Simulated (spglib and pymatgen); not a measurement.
Space group Pbcn (No. 60); a = 6.6795 Å, b = 5.1540 Å, c = 13.5704 Å, α = β = γ = 90.00°

```csv
atom,site,symmetry,x,y,z
Hf,8d,1,0.3985,0.2299,0.1456
Co,8d,1,0.7227,0.0065,0.0179
Co,4c,.2.,0.0000,0.2239,0.2500
Si,8d,1,0.0177,0.2154,0.0686
Si,8d,1,0.2464,0.4792,0.3134
```

Question: Do the factor-group analysis of the Γ-point phonons.

Answer: Point group mmm, 36 atoms in the primitive cell, 108 modes. Γ = 13Ag + 14B1g + 13B2g + 14B3g + 13Au + 14B1u + 13B2u + 14B3u. Acoustic: B1u + B2u + B3u. IR active: 13B1u + 12B2u + 13B3u. Raman active: 13Ag + 14B1g + 13B2g + 14B3g. Silent: 13Au. (Labels as in phonopy's character tables, standard setting.)

The structure is the DFT-relaxed one (GGA, GGA+U or r2SCAN) of Materials Project entry mp-607990. Worked out with spglib and pymatgen to 0.01 Å.
